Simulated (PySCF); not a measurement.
Gas-phase reaction: 2 SnF3 = SnF4 + SnF2

Method: PySCF energies plus ideal-gas RRHO corrections (1 bar). † marks an energy on the PBE0/def2-TZVP geometry and frequencies. Open shells (unrestricted): SnF3 (multiplicity 2); the rest are closed-shell singlets. B3LYP is the form with VWN-RPA correlation. Sn: scalar-relativistic def2 core potential, no spin-orbit coupling. SnF3: computed as isolated molecules; such fragments, hydroxides, amides, oligomers or adducts are transient or little studied in the gas.

BLYP/def2-TZVP† gives ΔH°(298 K) = -169 kJ.

**Question.** What do M06-2X/def2-TZVP†, HF/def2-TZVP†, B3LYP/def2-TZVP† give?

**Answer.** M06-2X/def2-TZVP†: -165 kJ; HF/def2-TZVP†: -145 kJ; B3LYP/def2-TZVP†: -180 kJ. For scale, ΔH°(298 K) is -169 kJ at this level, -188 kJ at ωB97M-V/def2-TZVP†, and runs from -212 to -145 kJ over the 17 levels computed.
